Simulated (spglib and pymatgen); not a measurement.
## CaPbF6: one structure

```
CELL_PARAMETERS angstrom
      0.00000     4.31698     4.31698
      4.31698     0.00000     4.31698
      4.31698     4.31698     0.00000
ATOMIC_POSITIONS crystal
  Ca 0.50000 0.50000 0.50000
  Pb 0.00000 0.00000 0.00000
  F  0.76012 0.76012 0.23988
  F  0.23988 0.23988 0.76012
  F  0.23988 0.76012 0.76012
  F  0.76012 0.23988 0.23988
  F  0.76012 0.23988 0.76012
  F  0.23988 0.76012 0.23988
```

Compute the reciprocal basis b1, b2, b3 (a_i·b_j = 2π δ_ij).

rows in 1/Å:
```
-0.7277   0.7277   0.7277
 0.7277  -0.7277   0.7277
 0.7277   0.7277  -0.7277
```

Zone volume 1.542 Å⁻³.

How many irreducible k-points remain of a Γ-centred 5×5×5 mesh, with time reversal?

10 of 125.

The structure is the DFT-relaxed one (GGA, GGA+U or r2SCAN) of Materials Project entry mp-20463. (spglib and pymatgen; tolerance 0.01 Å.)
